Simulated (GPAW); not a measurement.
**N K-edge XANES of rock-salt (TiN)₁₋ₓ(TaN)ₓ at x = 0.875**

Aim: the N K edge in rock-salt (TiN)₁₋ₓ(TaN)ₓ at x = 0.875, one member of a composition series.

Method: X-ray absorption from dipole matrix elements to empty bands, plane-wave PAW LDA, without spin-orbit coupling, in GPAW 26.7.0.

**1. The structure**

The cell holds 16 atoms: 7 Ta, 8 N and 1 Ti. Cell: a = 6.120 Å, b = 6.120 Å, c = 6.120 Å, α = 60.0°, β = 60.0°, γ = 60.0°. 16-atom rock-salt cell, 7 of 8 Ti sites taken by Ta at random, lattice constants typed for the ends and interpolated (Vegard).

**2. Relaxation**

Bond lengths around the absorber set the edge shape, so the atoms are relaxed before any spectrum.

File relax.py:

```python
import numpy as np
from ase import Atoms
from ase.parallel import parprint, paropen
from gpaw import GPAW, PW, FermiDirac, Mixer, MixerDif, setup_paths
from ase.optimize import BFGS

atoms = Atoms('TaNTaNTaNTaNTaNTaNTiNTaN',
    cell=[[0, 4.3275, 4.3275],
     [4.3275, 0, 4.3275],
     [4.3275, 4.3275, 0]],
    scaled_positions=[[0.997135, 0.998284, 0.999786],
     [0.747292, 0.249975, 0.247715],
     [0.998029, 0.999568, 0.49793],
     [0.750942, 0.247393, 0.749174],
     [0.997366, 0.499922, 0.997843],
     [0.750426, 0.74942, 0.250927],
     [0.000798, 0.502006, 0.500993],
     [0.750255, 0.746431, 0.749041],
     [0.499124, 0.99966, 0.001331],
     [0.251692, 0.251883, 0.245947],
     [0.500864, 0.997981, 0.500968],
     [0.249553, 0.255068, 0.7494],
     [0.502434, 0.497834, 0.000539],
     [0.251939, 0.750423, 0.252136],
     [0.504677, 0.498344, 0.499784],
     [0.248753, 0.751574, 0.749932]],
    pbc=True)
atoms.calc = GPAW(legacy_gpaw=True, mode=PW(500, force_complex_dtype=True), xc='LDA', setups={},
    kpts={'size': (4, 4, 4), 'gamma': True}, occupations=FermiDirac(0.08),
    charge=0, mixer=Mixer(0.1, 5, 50), maxiter=150,
    convergence={'density': 0.0001, 'eigenstates': 1e-6}, txt='relax.txt')
steps = []
opt = BFGS(atoms, logfile='-')
opt.attach(lambda: steps.append([atoms.get_potential_energy(), float(np.linalg.norm(atoms.get_forces(), axis=1).max())]))
done = opt.run(fmax=0.05, steps=30)
out = dict(done=bool(done), steps=steps, frac=atoms.get_scaled_positions().tolist())
import json
with paropen('out.json', 'w') as f:
    json.dump(out, f)
```

On the command line:

```bash
OMP_NUM_THREADS=1 mpirun -n 4 gpaw python relax.py
```

Numbers of over 12 decimals in the logs are rounded to 6 here.

Output:

```text
Input parameters:
  convergence: {density: 0.0001,
                eigenstates: 1e-06}
  kpts: {gamma: True,
         size: (4, 4, 4)}
  maxiter: 150
  mixer: {backend: pulay,
          beta: 0.1,
          method: separate,
          nmaxold: 5,
          weight: 50}
  mode: {ecut: 500.0,
         force_complex_dtype: True,
         name: pw}
  occupations: {fixmagmom: False,
                name: fermi-dirac,
[...]
Forces in eV/Ang:
[...]
14 Ta    0.00935    0.00524    0.03872
 15 N    -0.01673   -0.00709   -0.00692
Step     Time          Energy          fmax
BFGS:    0 02:02:11     -172.584264        0.790087
BFGS:    1 02:02:49     -172.614331        0.594039
BFGS:    2 02:03:37     -172.654603        0.157815
BFGS:    3 02:04:06     -172.657282        0.132153
[...]
BFGS:   21 02:16:41     -173.027938        0.081417
BFGS:   22 02:17:15     -173.029396        0.047802
[key lines of the parts left out:]
Converged after 7 iterations.
Dipole moment: (-0.772451, 0.187735, -1.252434) |e|*Ang
Free energy:   -173.029396
Fermi level: 15.14173
```

It took 17 min on 4 MPI ranks of Arm Neoverse V2, shared host; peak memory 0.41 GiB.

In 22 steps the energy fell by 432 meV (energies extrapolated to zero smearing) and the largest force to 0.048 eV/Å. Atom 7 (Ta; the text counts from 1, the script from 0) is among those that moved most, by 0.15 Å.

**3. Ground state of the crystal**

A plain self-consistent run shows whether there is a gap, which decides the set-up of the core-hole run.

File scf.py:

```python
import numpy as np
from ase import Atoms
from ase.parallel import parprint, paropen
from gpaw import GPAW, PW, FermiDirac, Mixer, MixerDif, setup_paths
from gpaw.test import gen
setup_paths.insert(0, '.')
gen('N', name='nch1s', xcname='LDA', corehole=(1, 0, 0), write_xml=True)
from gpaw.mpi import world
world.barrier()

atoms = Atoms('TaNTaNTaNTaNTaNTaNTiNTaN',
    cell=[[0, 4.3275, 4.3275],
     [4.3275, 0, 4.3275],
     [4.3275, 4.3275, 0]],
    scaled_positions=[[0.0218139, 0.9982912, 0.9912863],
     [0.7431393, 0.2445154, 0.2419557],
     [0.996883, 0.0119689, 0.4938896],
     [0.7453658, 0.2411421, 0.7697466],
     [0.9921832, 0.4940344, 0.0247868],
     [0.7376394, 0.7789759, 0.2400233],
     [0.9907619, 0.4950409, 0.4874849],
     [0.7662618, 0.7359227, 0.7491884],
     [0.4884506, 0.9996178, 0.9872599],
     [0.2731291, 0.2409153, 0.2432849],
     [0.4909961, 0.9991787, 0.522963],
     [0.2364815, 0.2829259, 0.7387744],
     [0.495931, 0.5132948, 0.9943344],
     [0.250795, 0.7362226, 0.2645247],
     [0.5239109, 0.4925322, 0.4922942],
     [0.2492263, 0.7390946, 0.7481458]],
    pbc=True)
atoms.calc = calc = GPAW(legacy_gpaw=True, mode=PW(500, force_complex_dtype=True), xc='LDA', setups={1: 'nch1s'},
    kpts={'size': (4, 4, 4), 'gamma': True}, occupations=FermiDirac(0.05),
    charge=0, mixer=Mixer(0.1, 5, 50), maxiter=150,
    convergence={'density': 0.0001, 'eigenstates': 1e-6}, txt='scf.txt')
energy = atoms.get_potential_energy() + calc.get_reference_energy()
ef = calc.get_fermi_level()
out = dict(energy=energy, fermi=ef, forces=atoms.get_forces().tolist())
parprint(f'all-electron energy {energy:.4f} eV, Fermi level {ef:.4f} eV')
ev = np.array([[calc.get_eigenvalues(k, s) for k in range(len(calc.get_ibz_k_points()))] for s in range(calc.get_number_of_spins())])
out['homo'], out['lumo'], out['counts'] = ev[ev < ef].max(), ev[ev > ef].min(), sorted(set((ev < ef).sum((0, 2)).tolist()))
out['filled'] = (ev[:, 0] < ef).sum(1).tolist()
import json
with paropen('out.json', 'w') as f:
    json.dump(out, f)
```

On the command line:

```bash
OMP_NUM_THREADS=1 mpirun -n 4 gpaw python scf.py
```

Output:

```text
Input parameters:
  convergence: {density: 0.0001,
                eigenstates: 1e-06}
  kpts: {gamma: True,
         size: (4, 4, 4)}
  maxiter: 150
  mixer: {backend: pulay,
          beta: 0.1,
          method: separate,
          nmaxold: 5,
          weight: 50}
  mode: {ecut: 500.0,
         force_complex_dtype: True,
         name: pw}
  occupations: {fixmagmom: False,
                name: fermi-dirac,
                width: 0.05}
  setups: {1: nch1s}

Initialize ...

[... PAW data sets ...]

Reference energy: -3002397.181680  # eV

Spin-paired calculation

[... convergence settings ...]
Symmetries present (total): 1
  [... symmetry matrices ...]

64 k-points: 4 x 4 x 4 Monkhorst-Pack grid + [1/8,1/8,1/8]
36 k-points in the irreducible part of the Brillouin zone
       k-points in crystal coordinates                weights
   0:     0.00000000    0.00000000    0.00000000          1/64
   1:     0.00000000    0.00000000    0.25000000          2/64
   2:     0.00000000    0.00000000    0.50000000          1/64
   3:     0.00000000    0.25000000   -0.25000000          2/64
   4:     0.00000000    0.25000000    0.00000000          2/64
   5:     0.00000000    0.25000000    0.25000000          2/64
   6:     0.00000000    0.25000000    0.50000000          2/64
   7:     0.00000000    0.50000000    0.00000000          1/64
   8:     0.00000000    0.50000000    0.25000000          2/64
   9:     0.00000000    0.50000000    0.50000000          1/64
          ...
  35:     0.50000000    0.50000000    0.50000000          1/64

Wave functions: Plane wave expansion
  Cutoff energy: 500.000 eV
  Number of coefficients (min, max): 4088, 4140
  Pulay-stress correction: 0.000000 eV/Ang^3 (de/decut=0.000000)
  Using FFTW library
  Wavefunction extrapolation:
    Improved wavefunction reuse through dual PAW basis

Occupation numbers: Fermi-Dirac:
  width: 0.0500  # eV

Eigensolver
   Davidson(niter=2)

Densities:
  Coarse grid: 32*32*32 grid
  Fine grid: 64*64*64 grid
  Total Charge: 0.000000

Density mixing:
  Method: separate
  Backend: pulay
  Linear mixing parameter: 0.1
  old densities: 5
  Width of damping distribution: 1.1
  Damping of long wavelength oscillations: 50

[... Hamiltonian set-up ...]
Number of atoms: 16
Number of atomic orbitals: 136
Number of bands in calculation: 90
Number of valence electrons: 143
Bands to converge: occupied

... initialized

Initializing position-dependent things.

Density initialized from atomic densities
Creating initial wave functions:
  90 bands from LCAO basis set

               Ta   N     Ta
         Ta   N     Ta
          Ta   N     Ti
              Ta         Ta
        N          N
             N
              N
       N

Atomic positions and initial magnetic moments

Positions:
   0 Ta     8.609897    4.384191    4.414505    ( 0.0000,  0.0000,  0.0000)
   1 N      2.105204    4.262999    4.274076    ( 0.0000,  0.0000,  0.0000)
   2 Ta     2.189103    6.451318    4.365807    ( 0.0000,  0.0000,  0.0000)
   3 N      4.374621    6.556649    4.269113    ( 0.0000,  0.0000,  0.0000)
   4 Ta     2.245199    4.400938    6.431607    ( 0.0000,  0.0000,  0.0000)
   5 N      4.409719    4.230835    6.563153    ( 0.0000,  0.0000,  0.0000)
   6 Ta     4.251880    6.397113    6.429812    ( 0.0000,  0.0000,  0.0000)
[...]
13 N      4.330734    2.230046    4.271319    ( 0.0000,  0.0000,  0.0000)
  14 Ta     4.261836    4.397628    4.398658    ( 0.0000,  0.0000,  0.0000)
  15 N      6.436033    4.316128    4.276959    ( 0.0000,  0.0000,  0.0000)

Unit cell:
           periodic     x           y           z      points  spacing
  1. axis:    yes    0.000000    4.327500    4.327500    32     0.1562
  2. axis:    yes    4.327500    0.000000    4.327500    32     0.1562
  3. axis:    yes    4.327500    4.327500    0.000000    32     0.1562

  Lengths:   6.120009   6.120009   6.120009
  Angles:   60.000000  60.000000  60.000000

Effective grid spacing dv^(1/3) = 0.1704

iter:   1  -185.057717
iter:   2  -178.525252   -0.54  -1.01
iter:   3  -172.598211   +0.03  -1.13
iter:   4  -172.935937   -0.80  -1.55
iter:   5  -175.528933   -0.61  -1.59
iter:   6  -172.888353   -0.79  -1.39
iter:   7  -172.957866   -1.21  -2.18
iter:   8  -172.997538   -2.17  -2.45
iter:   9  -172.929361c  -2.08  -2.20
iter:  10  -172.937054c  -2.49  -2.88
iter:  11  -172.928383c  -3.51  -2.79
iter:  12  -172.928267c  -4.22  -3.17
iter:  13  -172.928373c  -4.47  -3.26
iter:  14  -172.928153c  -5.11  -3.36
iter:  15  -172.928093c  -4.74  -3.54
iter:  16  -172.928183c  -4.96  -3.73
iter:  17  -172.928043c  -5.27  -3.73
iter:  18  -172.928042c  -6.02c -4.50c

Converged after 18 iterations.

Dipole moment: (-0.771824, 0.186758, -1.251581) |e|*Ang

Energy contributions relative to reference atoms: (reference = -3002397.181680)

Kinetic:       +151.168252
Potential:     -142.919463
External:        +0.000000
XC:            -178.800576
Entropy (-ST):   -0.082149
Local:           -2.335179
SIC:             +0.000000
--------------------------
Free energy:   -172.969116
Extrapolated:  -172.928042

Showing only first 2 kpts
 Kpt  Band  Eigenvalues  Occupancy
  0    69     13.62272    2.00000
  0    70     15.64764    0.00007
  0    71     15.70580    0.00002
  0    72     16.50104    0.00000

  1    69     14.09032    2.00000
  1    70     15.01546    1.83048
  1    71     15.50490    0.00121
  1    72     15.59229    0.00021

Fermi level: 15.13443

No gap
No difference between direct/indirect transitions

Forces in eV/Ang:
  0 Ta   -0.00840   -0.01213   -0.01239
  1 N    -0.01260    0.01581   -0.01601
  2 Ta    0.00181   -0.00356   -0.01927
  3 N     0.02813    0.02350   -0.00610
  4 Ta   -0.03436   -0.00668    0.01664
  5 N     0.01947    0.01259    0.03669
  6 Ta    0.04037    0.01630   -0.01114
[...]
13 N    -0.02027   -0.01213   -0.01498
 14 Ta    0.01822    0.00370    0.00700
 15 N    -0.02047   -0.01751   -0.01203
Scalar-relativistic atomic LDA calculation for N (Nitrogen, Z=7)
Core hole in 1s state (1s occupation: 2.0)
300 radial gridpoints.
|------------------------------------------------|
|------------------------------------------------|
[... the atom generator's iteration count ...]

Energy contributions:
-------------------------
Kinetic:      +53.816217
XC:            -6.142385
Potential:   -101.727472
-------------------------
Total:        -54.053639

state      eigenvalue         ekin         rmax
-----------------------------------------------
1s^2.0 :   -14.019608    21.782698        0.149
2s^2.0 :    -0.676924     2.368146        1.016
2p^3.0 :    -0.265967     1.838177        0.965
-----------------------------------------------
(units: Bohr and Hartree)

Generating PAW setup
Kinetic energy of the core from tauc = 43.592016
Cutoffs:
rc(s)=1.140
rc(p)=1.000
rc(d)=1.090
rc(vbar)=1.120
rc(comp)=1.090
rc(nct)=1.140

Kinetic energy of the core states: 43.565395
Charge: 0.0
Core electrons: 2.0
Valence electrons: 5.0
Pseudo-core charge: 0.013034
Shape function alpha=8.417
Pseudo-electron charge 5.012684
state    eigenvalue         norm
--------------------------------
2s(2) :    -0.676924     1.071713
*s    :     0.323076
2p(3) :    -0.265967     0.952074
*p    :     0.734033
*d    :     0.000000
--------------------------------

Diagonalizing with gridspacing h=0.050

state   all-electron     PAW
-------------------------------
2s:      -0.676924    -0.677975
2p:      -0.265967    -0.268121
*d:                    0.048644
*f:                    0.076426
-------------------------------
all-electron energy -3002570.1097 eV, Fermi level 15.1344 eV
```

Wall time 1.7 min (4 MPI ranks); peak memory 0.4 GiB.

The mesh shows no gap, so the system is treated as a metal and the core electron is put at the Fermi level (neutral cell).

**4. Cell without a hole, the energy reference**

The photon energy needs a difference of total energies, so the cell and mesh of the coming hole run are first run without a hole.

scf.py: that of step 3 with these lines changed.

```diff
@@ -32,3 +32,3 @@
 atoms.calc = calc = GPAW(legacy_gpaw=True, mode=PW(500, force_complex_dtype=True), xc='LDA', setups={1: 'nch1s'},
-    kpts={'size': (4, 4, 4), 'gamma': True}, occupations=FermiDirac(0.05),
+    kpts={'size': (5, 5, 5), 'gamma': True}, occupations=FermiDirac(0.1),
     charge=0, mixer=Mixer(0.1, 5, 50), maxiter=150,
```

Output:

```text
Input parameters:
  convergence: {density: 0.0001,
                eigenstates: 1e-06}
  kpts: {gamma: True,
         size: (5, 5, 5)}
  maxiter: 150
  mixer: {backend: pulay,
          beta: 0.1,
          method: separate,
          nmaxold: 5,
          weight: 50}
  mode: {ecut: 500.0,
         force_complex_dtype: True,
         name: pw}
  occupations: {fixmagmom: False,
                name: fermi-dirac,
[...]
2s(2) :    -0.676924     1.071713
*s    :     0.323076
2p(3) :    -0.265967     0.952074
*p    :     0.734033
*d    :     0.000000
--------------------------------

Diagonalizing with gridspacing h=0.050

state   all-electron     PAW
-------------------------------
2s:      -0.676924    -0.677975
2p:      -0.265967    -0.268121
*d:                    0.048644
*f:                    0.076426
-------------------------------
all-electron energy -3002570.4265 eV, Fermi level 15.1413 eV
[key lines of the parts left out:]
Converged after 17 iterations.
Dipole moment: (-0.769933, 0.197436, -1.249268) |e|*Ang
Free energy:   -173.322702
Fermi level: 15.14130
```

It took 2.9 min on 4 MPI ranks; peak memory 0.47 GiB.

Reference energy: -3002570.427 eV with the cores included.

[end of part 1 of 3]

[Banner, clock and machine lines of the logs are left out without a mark of their own.]

[Logs are printed without paths, hosts, clocks, repeated set-up lines and the standing remarks that a program may print on its own settings, such as how far it seeks lower states.]

[Hosts, paths, dates, database ids (printed as entryN), source tags and the programs' standing remarks are cut or masked in the printed files.]

[Lists of maxima count a maximum above −3 eV only where it reaches 4 % of the highest in the window and stands out from its surroundings by 2 % of it (1.5 % where it reaches 55 %); shoulders and weaker maxima are passed over, and of the rest the first, up to two pre-edge ones and the few strongest are named.]
